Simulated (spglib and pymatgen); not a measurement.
## HfVGe: one structure

```yaml
crystal:
  lattice:
    - [3.68047, 0.00000, 0.00000]
    - [0.00000, 3.68047, 0.00000]
    - [0.00000, 0.00000, 7.24772]
  atoms:
    - { symbol: Hf, position: [0.00000, 0.50000, 0.36177] }
    - { symbol: Hf, position: [0.50000, 0.00000, 0.63823] }
    - { symbol: V, position: [0.00000, 0.00000, 0.00000] }
    - { symbol: V, position: [0.50000, 0.50000, 0.00000] }
    - { symbol: Ge, position: [0.00000, 0.50000, 0.75054] }
    - { symbol: Ge, position: [0.50000, 0.00000, 0.24946] }
```

Question: Give the reciprocal lattice vectors (with 2π) and the volume of the Brillouin zone.

Answer: rows in 1/Å:
```
1.7072  0.0000  0.0000
0.0000  1.7072  0.0000
0.0000  0.0000  0.8669
```

Zone volume 2.527 Å⁻³.

Question: Reduce the Γ-centred 12×12×6 Monkhorst–Pack mesh by symmetry and time reversal: how many points are left?

Answer: 112 of 864.

Coordinates from mp-1018726 of the Materials Project (computed, not measured). By spglib and pymatgen, symprec 0.01 Å.
